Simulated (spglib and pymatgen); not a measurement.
## Sr2Bi3 structure problem

```yaml
crystal:
  lattice:
    - [15.68022, 0.00000, 0.00000]
    - [0.00000, 6.86928, 0.00000]
    - [0.00000, 0.00000, 6.66098]
  atoms:
    - { symbol: Sr, position: [0.25000, 0.00000, 0.94103] }
    - { symbol: Sr, position: [0.75000, 0.00000, 0.05897] }
    - { symbol: Sr, position: [0.25000, 0.50000, 0.55897] }
    - { symbol: Sr, position: [0.75000, 0.50000, 0.44103] }
    - { symbol: Sr, position: [0.99990, 0.75000, 0.75000] }
    - { symbol: Sr, position: [0.00010, 0.25000, 0.25000] }
    - { symbol: Sr, position: [0.50010, 0.25000, 0.75000] }
    - { symbol: Sr, position: [0.49990, 0.75000, 0.25000] }
    - { symbol: Bi, position: [0.42751, 0.75000, 0.75000] }
    - { symbol: Bi, position: [0.57249, 0.25000, 0.25000] }
    - { symbol: Bi, position: [0.07249, 0.25000, 0.75000] }
    - { symbol: Bi, position: [0.92751, 0.75000, 0.25000] }
    - { symbol: Bi, position: [0.15487, 0.93679, 0.42193] }
    - { symbol: Bi, position: [0.84513, 0.06321, 0.57807] }
    - { symbol: Bi, position: [0.34513, 0.06321, 0.42193] }
    - { symbol: Bi, position: [0.65487, 0.93679, 0.57807] }
    - { symbol: Bi, position: [0.15487, 0.56321, 0.07807] }
    - { symbol: Bi, position: [0.84513, 0.43679, 0.92193] }
    - { symbol: Bi, position: [0.34513, 0.43679, 0.07807] }
    - { symbol: Bi, position: [0.65487, 0.56321, 0.92193] }
```

Task: Give the reciprocal lattice vectors (with 2π) and the volume of the Brillouin zone.

Result: rows in 1/Å:
```
0.4007  0.0000  0.0000
0.0000  0.9147  0.0000
0.0000  0.0000  0.9433
```

Zone volume 0.3457 Å⁻³.

Task: Reduce the Γ-centred 4×8×8 Monkhorst–Pack mesh by symmetry and time reversal: how many points are left?

Result: 75 of 256.

Structure: Materials Project mp-31150, relaxed with DFT. (spglib and pymatgen; tolerance 0.01 Å.)
